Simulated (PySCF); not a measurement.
Gas-phase reaction: 2 GeF2 + F2 = 2 GeF3

Computed with PySCF (xtb for GFN2) and rigid-rotor harmonic-oscillator thermochemistry at 1 bar. † marks an energy on the PBE0/def2-TZVP geometry and frequencies; other levels use their own. CCSD(T) freezes the core. Open shells (unrestricted): GeF3 (multiplicity 2); the rest are closed-shell singlets. GFN2 has no spin-polarisation term. Ge: all electrons, no relativistic terms. GeF3: computed as isolated molecules; such fragments, hydroxides, amides, oligomers or adducts are transient or little studied in the gas. CCSD(T) isn't extrapolated to the basis-set limit; its ΔH°(298 K) is -434.9 kJ in def2-SVP and -456.4 kJ in def2-TZVPP. The harmonic model lacks anharmonicity and excited electronic states, which grow with temperature; levels with a mode under 35 cm⁻¹ are left out.

ΔH° and ΔS° at 298 K: BLYP/def2-TZVP† -369 kJ, -144 J/K; CCSD(T)/def2-TZVPP† -456 kJ, -144 J/K; GFN2-xTB -148 kJ, -105 J/K; HF/def2-TZVP† -569 kJ, -144 J/K.

Question: With the heat capacities included, give log10 K (1 bar) at 1200, 1400, 1600, 1800, 2000 K from BLYP/def2-TZVP†, CCSD(T)/def2-TZVPP†, GFN2-xTB, HF/def2-TZVP†.

Answer: 
```tsv
T (K)	BLYP/def2-TZVP†	CCSD(T)/def2-TZVPP†	GFN2-xTB	HF/def2-TZVP†
1200	8.9	12.7	1.4	17.6
1400	6.6	9.9	0.6	14.1
1600	5.0	7.8	0.0	11.5
1800	3.7	6.2	-0.5	9.5
2000	2.7	4.9	-0.8	7.9
```
